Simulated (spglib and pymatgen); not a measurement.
Space group Pnma (No. 62); a = 6.645 Å, b = 4.357 Å, c = 9.992 Å, α = 90.00°, β = 90.00°, γ = 90.00°

```csv
atom,site,symmetry,x,y,z
Tb,4c,.m.,0.2188,0.7500,0.3397
Zn,4c,.m.,0.0356,0.2500,0.1041
Zn,4c,.m.,0.4153,0.2500,0.1474
Zn,4c,.m.,0.2194,0.2500,0.5446
```

List all atoms of the conventional cell.

16 atoms, in fractional coordinates:

```csv
atom,x,y,z
Tb,0.2188,0.7500,0.3397
Tb,0.2812,0.2500,0.8397
Tb,0.7188,0.7500,0.1603
Tb,0.7812,0.2500,0.6603
Zn,0.0356,0.2500,0.1041
Zn,0.4644,0.7500,0.6041
Zn,0.5356,0.2500,0.3959
Zn,0.9644,0.7500,0.8959
Zn,0.0847,0.7500,0.6474
Zn,0.4153,0.2500,0.1474
Zn,0.5847,0.7500,0.8526
Zn,0.9153,0.2500,0.3526
Zn,0.2194,0.2500,0.5446
Zn,0.2806,0.7500,0.0446
Zn,0.7194,0.2500,0.9554
Zn,0.7806,0.7500,0.4554
```

The structure is the DFT-relaxed one (GGA, GGA+U or r2SCAN) of Materials Project entry mp-1188983. Worked out with spglib and pymatgen to 0.01 Å.
